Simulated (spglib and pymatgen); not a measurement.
**TbTlSe₂ in R-3m**

Space group R-3m, hexagonal axes (No. 166); a = b = 4.183 Å, c = 23.177 Å, α = β = 90.00°, γ = 120.00°

| atom | site | symmetry | x | y | z |
|---|---|---|---|---|---|
| Tb | 3a | -3m | 0.0000 | 0.0000 | 0.0000 |
| Tl | 3b | -3m | 0.0000 | 0.0000 | 0.5000 |
| Se | 6c | 3m | 0.0000 | 0.0000 | 0.2650 |

All Tl atoms are moved by 0.15 Å along [111], the rest is kept.

### Question
What space group results, and how do the sites split?

### Answer
Triclinic, point group 1 (order 1, from 12), Pearson symbol aP4. (No energy is implied.) Sites in one of the equivalent settings:

Space group P1 (No. 1); a = b = 4.1826 Å, c = 8.0943 Å, α = β = 75.03°, γ = 60.00°

```tsv
atom	site	symmetry	x	y	z
Tb	1a	1	0.0000	0.0000	0.0000
Tl	1a	1	0.5127	0.5000	0.4809
Se	1a	1	0.2650	0.2650	0.2050
Se	1a	1	0.7350	0.7350	0.7950
```

Coordinates from mp-569507 of the Materials Project (computed, not measured). Worked out with spglib and pymatgen to 0.01 Å.
